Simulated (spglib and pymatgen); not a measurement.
The cell below is in an arbitrary setting: basis, origin, orientation and order of atoms are not standard.

```
Ca4Al6O13
1.0
    8.80406     0.00000     0.00000
    0.00000     8.80406     0.00000
   -4.40203    -4.40203     4.40203
Al Ca O
6 4 13
Direct
  0.59044   0.53929   0.13045
  0.34044   0.53929   0.63045
  0.34044   0.28929   0.13045
  0.59044   0.03929   0.13045
  0.84044   0.03929   0.63045
  0.84044   0.28929   0.13045
  0.09044   0.48119   0.82235
  0.09044   0.78929   0.43855
  0.78234   0.78929   0.82235
  0.39854   0.09739   0.43855
  0.09044   0.23845   0.85065
  0.09044   0.78929   0.13045
  0.37024   0.34013   0.41025
  0.53960   0.78929   0.85065
  0.36148   0.50949   0.85065
  0.64128   0.34013   0.95233
  0.53960   0.51825   0.30857
  0.81940   0.78929   0.41025
  0.36148   0.06033   0.95233
  0.81940   0.23845   0.30857
  0.09044   0.51825   0.41025
  0.81064   0.06033   0.85065
  0.64128   0.06909   0.41025
```

### Question
Find the space group, the conventional cell and the occupied Wyckoff positions.

### Answer
Cubic, point group -43m, Pearson symbol cI46; the primitive cell holds 23 atoms. Sites, in one of the equivalent choices of origin:

Space group I-43m (No. 217); a = b = c = 8.804 Å, α = β = γ = 90.00°

| atom | site | symmetry | x | y | z |
|---|---|---|---|---|---|
| Ca | 8c | .3m | 0.1541 | 0.1541 | 0.1541 |
| Al | 12d | -4.. | 0.0000 | 0.2500 | 0.5000 |
| O | 2a | -43m | 0.0000 | 0.0000 | 0.0000 |
| O | 24g | ..m | 0.1399 | 0.1399 | 0.4109 |

The structure is the DFT-relaxed one (GGA, GGA+U or r2SCAN) of Materials Project entry mp-7531. Worked out with spglib and pymatgen to 0.01 Å.
